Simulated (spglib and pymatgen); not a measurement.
Simulated powder pattern, Cu Kα1, λ = 1.54056 Å (kinematic, ideal powder, no thermal factors, no anomalous dispersion; the 14 strongest lines at most, above 1 %, up to 2θ = 90°):

| 2θ (°) | I/Imax (%) |
|---|---|
| 17.98 | 19 |
| 18.45 | 12 |
| 24.50 | 11 |
| 27.51 | 96 |
| 28.77 | 31 |
| 33.33 | 100 |
| 40.01 | 34 |
| 44.60 | 35 |
| 47.85 | 34 |
| 53.02 | 30 |
| 56.08 | 30 |
| 56.80 | 17 |
| 79.76 | 13 |
| 80.25 | 14 |

Problem. Pick the candidate that matches the pattern.
A. Ho2ZrS5, Pnma (No. 62), a = 11.5582 Å, b = 7.7078 Å, c = 7.2365 Å, α = β = γ = 90.00°
B. Ho2HfS5, Pnma (No. 62), a = 11.4890 Å, b = 7.6865 Å, c = 7.2192 Å, α = β = γ = 90.00°
C. Ce4Ho11S22, C2/m (No. 12), a = 39.2915 Å, b = 3.9536 Å, c = 11.3720 Å, α = γ = 90.00°, β = 91.75°
D. HoAgS2, P4₁2₁2 (No. 92), a = b = 7.5979 Å, c = 12.4006 Å, α = β = γ = 90.00°

Solution. D, HoAgS2, P4₁2₁2 (No. 92), a = b = 7.5979 Å, c = 12.4006 Å, α = β = γ = 90.00°

Other candidates: Ce4Ho11S22, DFT-relaxed, Materials Project mp-1197418; Ho2ZrS5, DFT-relaxed, Materials Project mp-1199431; Ho2HfS5, DFT-relaxed, Materials Project mp-1195954.

The structure is the DFT-relaxed one (GGA, GGA+U or r2SCAN) of Materials Project entry mp-18262. Analysis: spglib and pymatgen, 0.01 Å.
